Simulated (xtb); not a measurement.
F3Si, SMILES F[Si](F)F (connectivity only; charge and spin as stated), charge +1, multiplicity 1. All values are semi-empirical tight-binding results from xtb (GFN2-xTB unless named), good for trends rather than for accurate numbers. Coordinates come from a GFN2-xTB optimisation. The spin state was assumed, not searched. The isomer is the one that the SMILES or the coordinates give; other isomers of the formula were not compared.

Optimised geometry:

Bonds (Å): F1–Si2 1.532, Si2–F3 1.532, Si2–F4 1.532. Bond angles (°): F1–Si2–F3 120.0, F1–Si2–F4 120.0, F3–Si2–F4 120.0.
Charge +1, spin multiplicity 1.

```yaml
point_group_as_xtb_finds_it: D3h
orbital_gap: 7.30 eV
zero_point_energy: 5.6 kcal/mol
G − E(el) at 298.15 K (modified RRHO): -10.8 kcal/mol
static polarisability (D4 model): 38.0 bohr³
solvation energy, GFN2-xTB/ALPB(water): -53.4 kcal/mol
solvation energy, GFN2-xTB/ALPB(benzene): -44.4 kcal/mol
```

Computed atomic charges and the Wiberg bond orders between heavy atoms:
charges (e) F1 0.06, Si2 0.81, F3 0.06, F4 0.06. Bond orders F1–Si2 1.48, Si2–F3 1.48, Si2–F4 1.48.
